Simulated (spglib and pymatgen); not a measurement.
Total pair distribution g(r) of the ideal crystal, all pairs weighted alike, broadened by a Gaussian of σ = 0.08 Å:

```
r (Å) | g(r)
      1.6 |  0.00
      1.7 |  0.01
      1.8 | ## 0.34
      1.9 | ################# 2.49
      2.0 | ############################## 4.40
      2.1 | ############# 1.94
      2.2 | # 0.21
      2.3 |  0.01
      2.4 |  0.02
      2.5 | ## 0.29
      2.6 | ####### 1.00
      2.7 | ########## 1.40
      2.8 | ########### 1.66
      2.9 | ############ 1.79
      3.0 | ########## 1.46
      3.1 | ##### 0.75
      3.2 | # 0.19
      3.3 | ##### 0.68
      3.4 | ######## 1.22
      3.5 | ###### 0.85
      3.6 | ########## 1.41
      3.7 | ########### 1.55
      3.8 | ##### 0.81
      3.9 | ###### 0.83
      4.0 | ######## 1.21
      4.1 | ##### 0.68
      4.2 | ### 0.37
      4.3 | ### 0.46
      4.4 | #### 0.64
      4.5 | ####### 1.05
      4.6 | ########### 1.67
      4.7 | ######### 1.37
      4.8 | ####### 1.07
      4.9 | ####### 1.08
      5.0 | ######### 1.32
      5.1 | ###### 0.86
      5.2 | ##### 0.77
      5.3 | ########## 1.45
      5.4 | ######## 1.15
      5.5 | ####### 0.99
      5.6 | ######### 1.33
      5.7 | ######## 1.15
      5.8 | ##### 0.69
      5.9 | ### 0.37
      6.0 | ####### 0.99
```

Question: Which structure gives this pair distribution?
A. CrO2, Pnnm (No. 58), a = 4.4481 Å, b = 4.5292 Å, c = 2.9860 Å, α = β = γ = 90.00°
B. Cr2O3, R-3c, hexagonal axes (No. 167), a = b = 5.0037 Å, c = 13.5138 Å, α = β = 90.00°, γ = 120.00°
C. CdO, Fm-3m (No. 225), a = b = c = 4.7220 Å, α = β = γ = 90.00°
D. MgO, Fm-3m (No. 225), a = b = c = 4.1940 Å, α = β = γ = 90.00°

Answer: B, Cr2O3, R-3c, hexagonal axes (No. 167), a = b = 5.0037 Å, c = 13.5138 Å, α = β = 90.00°, γ = 120.00°

Other candidates: CrO2, DFT-relaxed, Materials Project mp-21395; MgO, DFT-relaxed, Materials Project mp-1265; CdO, DFT-relaxed, Materials Project mp-1132.

Structure: Materials Project mp-19399, relaxed with DFT. (spglib and pymatgen; tolerance 0.01 Å.)
